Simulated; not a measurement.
Job for Al(H)2(iPr) (C₃H₉Al), SMILES C[CH](C)[AlH2], PBE0-D3(BJ)/def2-SVP.

Input for the program:
```yaml
crystal:
  periodic: [false, false, false]
  atoms:
    - {symbol: Al, position_ang: [-0.52489413, 1.36222263, 0.37324212]}
    - {symbol: H, position_ang: [-0.97214404, 1.55627117, 1.84671756]}
    - {symbol: H, position_ang: [-0.28457211, 2.65832380, -0.44491134]}
    - {symbol: C, position_ang: [-0.20012774, -0.49559835, -0.33917192]}
    - {symbol: C, position_ang: [0.02539440, -1.38235643, 0.89858108]}
    - {symbol: C, position_ang: [1.00344867, -0.54682143, -1.29483688]}
    - {symbol: H, position_ang: [-1.05634830, -0.92423816, -0.88836793]}
    - {symbol: H, position_ang: [0.09317915, -2.43849392, 0.63593198]}
    - {symbol: H, position_ang: [0.94659251, -1.09610960, 1.40894573]}
    - {symbol: H, position_ang: [-0.79733627, -1.25540506, 1.60767648]}
    - {symbol: H, position_ang: [0.85161021, 0.13344416, -2.13417073]}
    - {symbol: H, position_ang: [1.15509308, -1.55168583, -1.69163101]}
    - {symbol: H, position_ang: [1.91525764, -0.24234359, -0.77977194]}
basis:
  gaussian:
    orbitals: def2-SVP
hamiltonian:
  xc: pbe0
  dispersion: d3bj
relax: {f_tol: 0.002, max_steps: 200}
```

It prints:

```
[...]
integrals: 0.06 GiB planned
1162 factors; integrals over basis functions are off by at most 5.5e-4 eV
mean field: 0.42 GiB planned
mean field -9842.62361206 eV, -361.7097461731 hartree, gradient 7.6e-5 eV, S^2 0.000000; 0 other end points of the search recorded, 0 dependent functions left out
the calculation of the forces begins
reference -9842.62364248 eV, -361.7097472912 hartree; 20, 20 occupied and 85, 85 virtual orbitals, 1162 factors
relax step   3: F+E_penalty+E_count = -9842.83827844 eV  Δ(F+E_penalty+E_count) = -1.696e-2 eV  max|allowed force component| = 1.089e-1 eV/Å  Δτ_max = 0.0836 Å  (24 SCF iters, accepted)
these checks for a lower state are left out or cut short: starts, cluster_reference, orbital_swaps, neighbouring_geometries, increment
integrals: 0.06 GiB planned
1162 factors; integrals over basis functions are off by at most 5.3e-4 eV
mean field: 0.42 GiB planned
mean field evaluation 32: about -9842.6279 eV, gradient 3.3e-5 eV
mean field -9842.62789147 eV, -361.7099034386 hartree, gradient 6.6e-5 eV, S^2 0.000000; 0 other end points of the search recorded, 0 dependent functions left out
the calculation of the forces begins
reference -9842.62792188 eV, -361.7099045564 hartree; 20, 20 occupied and 85, 85 virtual orbitals, 1162 factors
relax step   4: F+E_penalty+E_count = -9842.84248419 eV  Δ(F+E_penalty+E_count) = -4.206e-3 eV  max|allowed force component| = 6.102e-2 eV/Å  Δτ_max = 0.0335 Å  (24 SCF iters, accepted)
these checks for a lower state are left out or cut short: starts, cluster_reference, orbital_swaps, neighbouring_geometries, increment
integrals: 0.06 GiB planned
1162 factors; integrals over basis functions are off by at most 5.0e-4 eV
mean field: 0.42 GiB planned
mean field -9842.62959886 eV, -361.7099661843 hartree, gradient 6.9e-5 eV, S^2 0.000000; 0 other end points of the search recorded, 0 dependent functions left out
the calculation of the forces begins
reference -9842.62962929 eV, -361.7099673026 hartree; 20, 20 occupied and 85, 85 virtual orbitals, 1162 factors
relax step   5: F+E_penalty+E_count = -9842.84408836 eV  Δ(F+E_penalty+E_count) = -1.604e-3 eV  max|allowed force component| = 3.492e-2 eV/Å  Δτ_max = 0.0381 Å  (24 SCF iters, accepted)
these checks for a lower state are left out or cut short: starts, cluster_reference, orbital_swaps, neighbouring_geometries, increment
integrals: 0.06 GiB planned
1162 factors; integrals over basis functions are off by at most 4.9e-4 eV
mean field: 0.42 GiB planned
mean field -9842.63010674 eV, -361.7099848482 hartree, gradient 6.8e-5 eV, S^2 0.000000; 0 other end points of the search recorded, 0 dependent functions left out
the calculation of the forces begins
reference -9842.63013718 eV, -361.7099859670 hartree; 20, 20 occupied and 85, 85 virtual orbitals, 1162 factors
relax step   6: F+E_penalty+E_count = -9842.84444478 eV  Δ(F+E_penalty+E_count) = -3.564e-4 eV  max|allowed force component| = 1.244e-2 eV/Å  Δτ_max = 0.0249 Å  (24 SCF iters, accepted)
these checks for a lower state are left out or cut short: starts, cluster_reference, orbital_swaps, neighbouring_geometries, increment
integrals: 0.06 GiB planned
1162 factors; integrals over basis functions are off by at most 4.8e-4 eV
mean field: 0.42 GiB planned
mean field -9842.63006582 eV, -361.7099833446 hartree, gradient 1.3e-5 eV, S^2 0.000000; 0 other end points of the search recorded, 0 dependent functions left out
the calculation of the forces begins
reference -9842.63009625 eV, -361.7099844629 hartree; 20, 20 occupied and 85, 85 virtual orbitals, 1162 factors
relax step   7: F+E_penalty+E_count = -9842.84447770 eV  Δ(F+E_penalty+E_count) = -3.292e-5 eV  max|allowed force component| = 1.147e-2 eV/Å  Δτ_max = 0.0133 Å  (21 SCF iters, accepted)
these checks for a lower state are left out or cut short: starts, cluster_reference, orbital_swaps, neighbouring_geometries, increment
integrals: 0.06 GiB planned
1162 factors; integrals over basis functions are off by at most 4.8e-4 eV
mean field: 0.42 GiB planned
mean field -9842.63016753 eV, -361.7099870826 hartree, gradient 9.6e-6 eV, S^2 0.000000; 0 other end points of the search recorded, 0 dependent functions left out
the calculation of the forces begins
reference -9842.63019797 eV, -361.7099882011 hartree; 20, 20 occupied and 85, 85 virtual orbitals, 1162 factors
relax step   8: F+E_penalty+E_count = -9842.84450845 eV  Δ(F+E_penalty+E_count) = -3.075e-5 eV  max|allowed force component| = 6.615e-3 eV/Å  Δτ_max = 0.0062 Å  (21 SCF iters, accepted)
these checks for a lower state are left out or cut short: starts, cluster_reference, orbital_swaps, neighbouring_geometries, increment
integrals: 0.06 GiB planned
1162 factors; integrals over basis functions are off by at most 4.8e-4 eV
mean field: 0.42 GiB planned
mean field -9842.63020444 eV, -361.7099884389 hartree, gradient 8.0e-6 eV, S^2 0.000000; 0 other end points of the search recorded, 0 dependent functions left out
the calculation of the forces begins
reference -9842.63023487 eV, -361.7099895572 hartree; 20, 20 occupied and 85, 85 virtual orbitals, 1162 factors
relax step   9: F+E_penalty+E_count = -9842.84453810 eV  Δ(F+E_penalty+E_count) = -2.965e-5 eV  max|allowed force component| = 9.411e-4 eV/Å  Δτ_max = 0.0106 Å  (21 SCF iters, accepted)
these checks for a lower state are left out or cut short: starts, cluster_reference, orbital_swaps, neighbouring_geometries, increment
integrals: 0.06 GiB planned
1162 factors; integrals over basis functions are off by at most 4.6e-4 eV
mean field: 0.42 GiB planned
mean field evaluation 64: about -9842.6302 eV, gradient 7.8e-2 eV
mean field -9842.63026161 eV, -361.7099905397 hartree, gradient 6.7e-5 eV, S^2 0.000000; 0 other end points of the search recorded, 0 dependent functions left out
the calculation of the forces begins
reference -9842.63029202 eV, -361.7099916573 hartree; 20, 20 occupied and 85, 85 virtual orbitals, 1162 factors
relax step  10: F+E_penalty+E_count = -9842.84458229 eV  Δ(F+E_penalty+E_count) = -4.419e-5 eV  max|allowed force component| = 1.036e-2 eV/Å  Δτ_max = 0.0395 Å  (24 SCF iters, accepted)
these checks for a lower state are left out or cut short: starts, cluster_reference, orbital_swaps, neighbouring_geometries, increment
integrals: 0.06 GiB planned
1162 factors; integrals over basis functions are off by at most 4.6e-4 eV
mean field: 0.42 GiB planned
mean field -9842.63029937 eV, -361.7099919275 hartree, gradient 1.2e-5 eV, S^2 0.000000; 0 other end points of the search recorded, 0 dependent functions left out
the calculation of the forces begins
reference -9842.63032978 eV, -361.7099930450 hartree; 20, 20 occupied and 85, 85 virtual orbitals, 1162 factors
relax step  11: F+E_penalty+E_count = -9842.84459790 eV  Δ(F+E_penalty+E_count) = -1.561e-5 eV  max|allowed force component| = 9.305e-3 eV/Å  Δτ_max = 0.0120 Å  (22 SCF iters, accepted)
these checks for a lower state are left out or cut short: starts, cluster_reference, orbital_swaps, neighbouring_geometries, increment
integrals: 0.06 GiB planned
1162 factors; integrals over basis functions are off by at most 4.5e-4 eV
mean field: 0.42 GiB planned
mean field -9842.63029596 eV, -361.7099918020 hartree, gradient 1.8e-5 eV, S^2 0.000000; 0 other end points of the search recorded, 0 dependent functions left out
the calculation of the forces begins
reference -9842.63032636 eV, -361.7099929193 hartree; 20, 20 occupied and 85, 85 virtual orbitals, 1162 factors
relax step  12: F+E_penalty+E_count = -9842.84461268 eV  Δ(F+E_penalty+E_count) = -1.478e-5 eV  max|allowed force component| = 6.884e-3 eV/Å  Δτ_max = 0.0080 Å  (21 SCF iters, accepted)
these checks for a lower state are left out or cut short: starts, cluster_reference, orbital_swaps, neighbouring_geometries, increment
integrals: 0.06 GiB planned
1162 factors; integrals over basis functions are off by at most 4.5e-4 eV
mean field: 0.42 GiB planned
mean field -9842.63028686 eV, -361.7099914678 hartree, gradient 6.2e-6 eV, S^2 0.000000; 0 other end points of the search recorded, 0 dependent functions left out
the calculation of the forces begins
reference -9842.63031726 eV, -361.7099925849 hartree; 20, 20 occupied and 85, 85 virtual orbitals, 1162 factors
relax step  13: F+E_penalty+E_count = -9842.84461915 eV  Δ(F+E_penalty+E_count) = -6.464e-6 eV  max|allowed force component| = 2.596e-3 eV/Å  Δτ_max = 0.0093 Å  (21 SCF iters, accepted)
these checks for a lower state are left out or cut short: starts, cluster_reference, orbital_swaps, neighbouring_geometries, increment
integrals: 0.06 GiB planned
1162 factors; integrals over basis functions are off by at most 4.5e-4 eV
mean field: 0.42 GiB planned
mean field -9842.63028567 eV, -361.7099914241 hartree, gradient 7.2e-5 eV, S^2 0.000000; 0 other end points of the search recorded, 0 dependent functions left out
the calculation of the forces begins
reference -9842.63031607 eV, -361.7099925412 hartree; 20, 20 occupied and 85, 85 virtual orbitals, 1162 factors
relax step  14: F+E_penalty+E_count = -9842.84462088 eV  Δ(F+E_penalty+E_count) = -1.737e-6 eV  max|allowed force component| = 1.431e-3 eV/Å  Δτ_max = 0.0057 Å  (17 SCF iters, accepted)
these checks for a lower state are left out or cut short: starts, cluster_reference, orbital_swaps, neighbouring_geometries, increment
integrals: 0.06 GiB planned
1162 factors; integrals over basis functions are off by at most 4.5e-4 eV
mean field: 0.42 GiB planned
mean field -9842.63028813 eV, -361.7099915145 hartree, gradient 2.9e-5 eV, S^2 0.000000; 0 other end points of the search recorded, 0 dependent functions left out
the calculation of the forces begins
reference -9842.63031853 eV, -361.7099926316 hartree; 20, 20 occupied and 85, 85 virtual orbitals, 1162 factors
relax step  15: F+E_penalty+E_count = -9842.84462144 eV  Δ(F+E_penalty+E_count) = -5.518e-7 eV  max|allowed force component| = 5.710e-4 eV/Å  Δτ_max = 0.0024 Å  (17 SCF iters, accepted)
integrals: 0.06 GiB planned
1162 factors; integrals over basis functions are off by at most 4.5e-4 eV
mean field: 0.42 GiB planned
mean field evaluation 96: about -9829.8811 eV, gradient 6.9e1 eV
mean field -9842.63028813 eV, -361.7099915145 hartree, gradient 2.9e-5 eV, S^2 0.000000; 1 other end points of the search recorded, 0 dependent functions left out
the calculation of the forces begins
reference -9842.63031853 eV, -361.7099926316 hartree; 20, 20 occupied and 85, 85 virtual orbitals, 1162 factors
Total energy: -9842.84465183 eV, -361.7178692351 hartree
Atom 0 at    -0.519382     1.397809     0.365839 Å, force    -0.000185     0.000571    -0.000136 eV/Å
Atom 1 at    -1.206206     1.654605     1.783457 Å, force     0.000038     0.000015     0.000161 eV/Å
Atom 2 at    -0.206236     2.640144    -0.585957 Å, force     0.000084    -0.000102     0.000112 eV/Å
Atom 3 at    -0.135187    -0.443368    -0.237700 Å, force    -0.000113     0.000000    -0.000221 eV/Å
Atom 4 at     0.066344    -1.436883     0.908087 Å, force    -0.000096    -0.000442     0.000058 eV/Å
Atom 5 at     0.985641    -0.529484    -1.275413 Å, force     0.000093    -0.000127    -0.000123 eV/Å
Atom 6 at    -1.082508    -0.719884    -0.751413 Å, force     0.000305    -0.000163     0.000001 eV/Å
Atom 7 at     0.147877    -2.474377     0.536944 Å, force     0.000057    -0.000001     0.000071 eV/Å
Atom 8 at     0.994302    -1.228576     1.467655 Å, force     0.000039     0.000017     0.000015 eV/Å
Atom 9 at    -0.760741    -1.412235     1.635490 Å, force    -0.000133     0.000068     0.000133 eV/Å
Atom 10 at     0.823182     0.151204    -2.126337 Å, force    -0.000080     0.000032    -0.000025 eV/Å
Atom 11 at     1.083116    -1.551142    -1.684682 Å, force     0.000045     0.000113     0.000032 eV/Å
Atom 12 at     1.964949    -0.270603    -0.837737 Å, force    -0.000052     0.000018    -0.000079 eV/Å
Dipole moment:     0.018703    -0.134023    -0.047819 e Å
```

The calculation finished and met its thresholds.
